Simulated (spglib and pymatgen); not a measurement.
# Rb$_{2}$PdC$_{2}$: one structure

```
Rb2PdC2
1.0
    5.38868     0.00000     0.00000
   -2.69434     4.66673     0.00000
    0.00000     0.00000     5.27188
Rb Pd C
2 1 2
Cartesian
  0.00000   3.11116   1.47850
  2.69434   1.55558   3.79338
  0.00000   0.00000   0.00000
  0.00000   0.00000   3.26793
  0.00000   0.00000   2.00395
```

Question: Compute the reciprocal basis b1, b2, b3 (a_i·b_j = 2π δ_ij).

Answer: rows in 1/Å:
```
1.1660  0.6732  0.0000
0.0000  1.3464  0.0000
0.0000  0.0000  1.1918
```

Zone volume 1.871 Å⁻³.

Question: How many irreducible k-points remain of a Γ-centred 9×9×8 mesh, with time reversal?

Answer: 81 of 648.

Question: Give a standard band path and its points in this reciprocal basis.

Answer: This is not unique; one that fits is the path of Hinuma et al. (seekpath, lattice type hP2): Γ–M, M–K, K–Γ, Γ–A, A–L, L–H, H–A, L–M, H–K.

| point | k1 | k2 | k3 |
|---|---|---|---|
| Γ | 0.0000 | 0.0000 | 0.0000 |
| M | 0.5000 | 0.0000 | 0.0000 |
| K | 0.3333 | 0.3333 | 0.0000 |
| A | 0.0000 | 0.0000 | 0.5000 |
| L | 0.5000 | 0.0000 | 0.5000 |
| H | 0.3333 | 0.3333 | 0.5000 |

Structure: Materials Project mp-10918, relaxed with DFT. (spglib and pymatgen; tolerance 0.01 Å.)
